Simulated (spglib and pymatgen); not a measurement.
```yaml
crystal:
  lattice:
    - [4.63760, 0.00000, 0.00000]
    - [2.27096, 4.12261, 0.00000]
    - [1.79588, 1.57670, 5.51099]
  atoms:
    - { symbol: Li, position: [0.74358, 0.13277, 0.66196] }
    - { symbol: Li, position: [0.25642, 0.86723, 0.33804] }
    - { symbol: Be, position: [0.35592, 0.72600, 0.84588] }
    - { symbol: Be, position: [0.64408, 0.27400, 0.15412] }
    - { symbol: B, position: [0.07053, 0.40059, 0.77222] }
    - { symbol: B, position: [0.92947, 0.59941, 0.22778] }
    - { symbol: O, position: [0.32778, 0.09771, 0.76134] }
    - { symbol: O, position: [0.67222, 0.90229, 0.23866] }
    - { symbol: O, position: [0.12656, 0.68715, 0.70880] }
    - { symbol: O, position: [0.87344, 0.31285, 0.29120] }
    - { symbol: O, position: [0.74306, 0.42185, 0.84551] }
    - { symbol: O, position: [0.25694, 0.57815, 0.15449] }
```

### Question
Write the same structure as an XYZ file.

### Answer

```xyz
12
Lattice="4.6376 0.0000 0.0000 2.2710 4.1226 0.0000 1.7959 1.5767 5.5110" Properties=species:S:1:pos:R:3 pbc="T T T"
Li     4.9387     1.5911     3.6481
Li     3.7657     4.1082     1.8629
Be     4.8184     4.3267     4.6616
Be     3.8860     1.3726     0.8494
B      2.6236     2.8690     4.2557
B      6.0808     2.8303     1.2553
O      3.1093     1.6032     4.1957
O      5.5952     4.0961     1.3153
O      3.4203     3.9504     3.9062
O      5.2841     1.7489     1.6048
O      5.9225     3.0722     4.6596
O      2.7820     2.6271     0.8514
```

The structure is the DFT-relaxed one (GGA, GGA+U or r2SCAN) of Materials Project entry mp-1020026. By spglib and pymatgen, symprec 0.01 Å.
